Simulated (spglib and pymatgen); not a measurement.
This cell was written in a non-standard basis with a shifted origin.

```
Ta3SnS6
1.0
    5.79595     0.00000     0.00000
   -8.69393     5.01944    14.56063
    5.79595     0.00000    14.56063
S Sn Ta
12 2 6
Direct
  0.87081   0.48808   0.10820
  0.25513   0.48808   0.39500
  0.59069   0.82364   0.05944
  0.08401   0.48808   0.89500
  0.53525   0.15252   0.44376
  0.37749   0.82364   0.27264
  0.91289   0.15252   0.73056
  0.69969   0.15252   0.94376
  0.42625   0.82364   0.55944
  0.21305   0.82364   0.77264
  0.74845   0.15252   0.23056
  0.04193   0.48808   0.60820
  0.06297   0.48808   0.25160
  0.56297   0.48808   0.75160
  0.31297   0.48808   0.00160
  0.97963   0.15475   0.33493
  0.64630   0.82142   0.66826
  0.81297   0.48808   0.50160
  0.47963   0.15475   0.83493
  0.14630   0.82142   0.16826
```

What is the symmetry of this crystal? Give space group, standard cell and sites.

Hexagonal, point group 6/mmm, Pearson symbol hP20; the primitive cell holds 20 atoms. Sites, in one of the equivalent choices of origin:

Space group P6₃/mcm (No. 193); a = 5.7960 Å, b = 5.7960 Å, c = 14.5606 Å, α = 90.00°, β = 90.00°, γ = 120.00°

```json
[
 {"atom": "Ta", "site": "4c", "symmetry": "-6..", "x": "0.3333", "y": "0.6667", "z": "0.2500"},
 {"atom": "Ta", "site": "2a", "symmetry": "-62m", "x": "0.0000", "y": "0.0000", "z": "0.2500"},
 {"atom": "Sn", "site": "2b", "symmetry": "-3.m", "x": "0.0000", "y": "0.0000", "z": "0.0000"},
 {"atom": "S", "site": "12k", "symmetry": "..m", "x": "0.3356", "y": "0.3356", "z": "0.6434"}
]
```

Coordinates from mp-9132 of the Materials Project (computed, not measured). By spglib and pymatgen, symprec 0.01 Å.
